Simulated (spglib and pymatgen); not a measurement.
## Li₃Mg₅: a form to analyse

Space group I4/mmm (No. 139); a = 6.3955 Å, b = 6.3955 Å, c = 8.2557 Å, α = 90.00°, β = 90.00°, γ = 90.00°

| atom | site | symmetry | x | y | z |
|---|---|---|---|---|---|
| Li | 4c | mmm. | 0.0000 | 0.5000 | 0.0000 |
| Li | 2b | 4/mmm | 0.0000 | 0.0000 | 0.5000 |
| Mg | 8f | ..2/m | 0.2500 | 0.2500 | 0.2500 |
| Mg | 2a | 4/mmm | 0.0000 | 0.0000 | 0.0000 |

Question: Which reflections appear in the electron diffraction pattern down [111]?

Answer: one of each Friedel pair, out to 0.74 1/Å (kinematic intensities, thin crystal, no double diffraction; above 0.5 % of the strongest):

```
hkl      g (1/Å)  d (Å)  I (%)
-------  -------  -----  -----
1 0 -1     0.198  5.056    2.1
0 1 -1     0.198  5.056    2.1
1 -1 0     0.221  4.522    2.0
1 1 -2     0.328  3.049    1.3
2 -1 -1    0.370  2.703    1.1
1 -2 1     0.370  2.703    1.1
2 0 -2     0.396  2.528    100
0 2 -2     0.396  2.528    100
2 -2 0     0.442  2.261     76
2 1 -3     0.504  1.983    0.6
1 2 -3     0.504  1.983    0.6
3 -1 -2    0.551  1.816    0.5
1 -3 2     0.551  1.816    0.5
2 2 -4     0.656  1.524     28
4 -2 -2    0.740  1.351     21
2 -4 2     0.740  1.351     21
```

The structure is the DFT-relaxed one (GGA, GGA+U or r2SCAN) of Materials Project entry mp-1206428. (spglib and pymatgen; tolerance 0.01 Å.)
